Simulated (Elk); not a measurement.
Band structure of Li3Tl (Fm-3m, 4 atoms in the cell).

```yaml
crystal:
  lattice:
    - [0.00000, 3.30794, 3.30794]
    - [3.30794, 0.00000, 3.30794]
    - [3.30794, 3.30794, 0.00000]
  atoms:
    - { symbol: Li, position: [0.75000, 0.75000, 0.75000] }
    - { symbol: Li, position: [0.25000, 0.25000, 0.25000] }
    - { symbol: Li, position: [0.50000, 0.50000, 0.50000] }
    - { symbol: Tl, position: [0.00000, 0.00000, 0.00000] }
```

Method: PBEsol, all-electron FP-LAPW, Elk's shipped species files, APW+lo basis with extra local orbitals (Elk).

Settings: xctype = 22; rgkmax = 8; stype = 3; swidth = 0.00367493 Ha; ngridk = 6 6 6; gmaxvr = 18 1/bohr; lmaxapw = 10; lmaxo = 8; nxlo = 2; lorbcnd = true; lradstp = 2; nrmtscf = 2; lmaxi = 4.

The starting cell comes from a database of computed structures (which also holds hypothetical and non-ambient phases and stackings), without a prior relaxation at this level. Spin-orbit coupling is off. Values depend on the basis (sphere radii, cutoffs, local orbitals), which need not be converged.

Levels in eV from the Fermi level, bands 11 to 18:
```
point      11     12     13     14     15    16    17    18
-----  ------  -----  -----  -----  -----  ----  ----  ----
Γ      -11.23  -7.55   2.27   2.27   2.27  3.75  3.91  3.91
X      -11.21  -6.14  -2.21  -0.84  -0.84  1.61  3.98  8.63
W      -11.22  -6.13  -1.63  -1.63  -1.30  3.64  5.16  5.86
K      -11.22  -6.18  -1.89  -1.78  -0.36  2.47  5.16  6.87
L      -11.22  -6.55  -2.80   1.32   1.32  2.98  2.98  3.54
U      -11.22  -6.18  -1.89  -1.78  -0.36  2.47  5.16  6.87
```

Bands cross the Fermi level along this path, so the cell is metallic at this level.
